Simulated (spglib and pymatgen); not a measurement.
Er6FeSb2: a form to analyse

```cif
data_Er6FeSb2
_chemical_formula_sum 'Er6 Fe1 Sb2'
_space_group_name_H-M_alt 'P-62m'
_space_group_IT_number 189
_space_group_name_Hall 'P -6 -2'
_cell_length_a 8.11631
_cell_length_b 8.11631
_cell_length_c 4.13713
_cell_angle_alpha 90.000
_cell_angle_beta 90.000
_cell_angle_gamma 120.000
loop_
_atom_site_label
_atom_site_type_symbol
_atom_site_symmetry_multiplicity
_atom_site_Wyckoff_symbol
_atom_site_fract_x
_atom_site_fract_y
_atom_site_fract_z
_atom_site_occupancy
Er1 Er 3 g 0.76305 0.76305 0.50000 1
Er2 Er 3 f 0.00000 0.60274 0.00000 1
Fe1 Fe 1 a 0.00000 0.00000 0.00000 1
Sb1 Sb 2 d 0.33333 0.66667 0.50000 1
```

**Question.** Compute the powder pattern for Co Kα radiation (λ = 1.79026 Å).

**Answer.** Simulated powder pattern, Co Kα, λ = 1.79026 Å (kinematic, ideal powder, no thermal factors, no anomalous dispersion; the 30 strongest lines at most, above 1 %, up to 2θ = 90°):

```tsv
2θ (°)	d (Å)	I/Imax (%)	hkl
24.99	4.137	2.7	(0001)
25.49	4.058	1.3	(1 1 -2 0)
29.08	3.565	4.1	(1 0 -1 1)
36.00	2.897	100	(1 1 -2 1)
39.05	2.678	57	(2 0 -2 1)
39.38	2.657	62	(2 1 -3 0)
44.92	2.343	24	(3 0 -3 0)
47.21	2.235	25	(2 1 -3 1)
51.28	2.069	21	(0002)
52.35	2.029	4.3	(2 2 -4 0)
54.67	1.949	6.4	(3 1 -4 0)
61.01	1.763	17	(3 1 -4 1)
61.25	1.757	2.1	(4 0 -4 0)
66.52	1.632	28	(2 1 -3 2)
67.21	1.617	6.2	(4 0 -4 1)
67.44	1.613	3.2	(3 2 -5 0)
70.51	1.551	13	(3 0 -3 2)
71.41	1.534	5.2	(4 1 -5 0)
73.14	1.502	23	(3 2 -5 1)
76.33	1.449	2.9	(2 2 -4 2)
76.98	1.438	13	(4 1 -5 1)
78.24	1.419	4.7	(3 1 -4 2)
79.10	1.406	6.0	(5 0 -5 0)
82.86	1.353	3.6	(3 3 -6 0)
83.89	1.339	1.8	(4 0 -4 2)
84.52	1.331	2.6	(5 0 -5 1)
84.73	1.328	4.9	(4 2 -6 0)
86.56	1.306	9.4	(1 1 -2 3)
88.42	1.284	6.1	(2 0 -2 3)
89.47	1.272	3.2	(3 2 -5 2)
```

Structure: Materials Project mp-1206054, relaxed with DFT. By spglib and pymatgen, symprec 0.01 Å.
